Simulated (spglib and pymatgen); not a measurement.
# Dy$_{4}$Ga$_{12}$Pt: a form to analyse

```
CELL_PARAMETERS angstrom
     -4.27254     4.27254     4.27254
      4.27254    -4.27254     4.27254
      4.27254     4.27254    -4.27254
ATOMIC_POSITIONS crystal
  Dy 0.50000 0.50000 0.50000
  Dy 0.50000 0.00000 0.00000
  Dy 0.00000 0.00000 0.50000
  Dy 0.00000 0.50000 0.00000
  Ga 0.00000 0.29794 0.29794
  Ga 0.00000 0.70206 0.70206
  Ga 0.29794 0.00000 0.29794
  Ga 0.70206 0.00000 0.70206
  Ga 0.29794 0.29794 0.00000
  Ga 0.70206 0.70206 0.00000
  Ga 0.50000 0.75000 0.25000
  Ga 0.50000 0.25000 0.75000
  Ga 0.75000 0.50000 0.25000
  Ga 0.25000 0.50000 0.75000
  Ga 0.25000 0.75000 0.50000
  Ga 0.75000 0.25000 0.50000
  Pt 0.00000 0.00000 0.00000
```

Question: Give the reciprocal lattice vectors (with 2π) and the volume of the Brillouin zone.

Answer: rows in 1/Å:
```
0.0000  0.7353  0.7353
0.7353  0.0000  0.7353
0.7353  0.7353  0.0000
```

Zone volume 0.7951 Å⁻³.

Question: How many irreducible k-points remain of a Γ-centred 4×4×4 mesh, with time reversal?

Answer: 8 of 64.

Coordinates from mp-1212792 of the Materials Project (computed, not measured). By spglib and pymatgen, symprec 0.01 Å.
